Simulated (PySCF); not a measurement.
```xyz
5

Br     1.7585     0.1977    -1.4782
Ge     0.0000     0.0000     0.0000
Br     0.6924    -1.1623     1.8671
Br    -1.7321    -1.1353    -1.0135
Br    -0.7188     2.0999     0.6247
```

Charge 0, multiplicity 1.

Task: Give the Mulliken and meta-Löwdin atomic charges from PySCF with ωB97X-D3(BJ)/def2-TZVP // B3LYP-D3(BJ)/def2-SVP.

Result: 
```
atom  Mulliken (e)  meta-Löwdin (e)
----  ------------  ---------------
Br1          -0.20            -0.21
Ge2           0.81             0.82
Br3          -0.20            -0.21
Br4          -0.20            -0.21
Br5          -0.20            -0.21
```
